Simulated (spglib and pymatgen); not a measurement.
Space group P4/mbm (No. 127); a = 6.9209 Å, b = 6.9209 Å, c = 3.5206 Å, α = 90.00°, β = 90.00°, γ = 90.00°

```csv
atom,site,symmetry,x,y,z
Nb,2a,4/m..,0.0000,0.0000,0.0000
Nb,4h,m.2m,0.3243,0.1757,0.5000
Ga,4g,m.2m,0.1256,0.3744,0.0000
```

Question: Which reflections appear in the electron diffraction pattern down [112]?

Answer: one of each Friedel pair, out to 0.82 1/Å (kinematic intensities, thin crystal, no double diffraction; above 0.5 % of the strongest):

| hkl | g (1/Å) | d (Å) | I (%) |
|---|---|---|---|
| 1 1 -1 | 0.350 | 2.858 | 14 |
| 2 0 -1 | 0.405 | 2.468 | 100 |
| 0 2 -1 | 0.405 | 2.468 | 100 |
| 2 -2 0 | 0.409 | 2.447 | 60 |
| 3 -1 -1 | 0.538 | 1.859 | 8.5 |
| 1 -3 1 | 0.538 | 1.859 | 8.5 |
| 3 -3 0 | 0.613 | 1.631 | 27 |
| 2 2 -2 | 0.700 | 1.429 | 20 |
| 4 -2 -1 | 0.706 | 1.417 | 3.0 |
| 2 -4 1 | 0.706 | 1.417 | 3.0 |
| 3 1 -2 | 0.729 | 1.372 | 44 |
| 1 3 -2 | 0.729 | 1.372 | 44 |
| 4 0 -2 | 0.810 | 1.234 | 5.9 |
| 0 4 -2 | 0.810 | 1.234 | 5.9 |
| 4 -4 0 | 0.817 | 1.223 | 35 |

Structure: Materials Project mp-11393, relaxed with DFT. (spglib and pymatgen; tolerance 0.01 Å.)
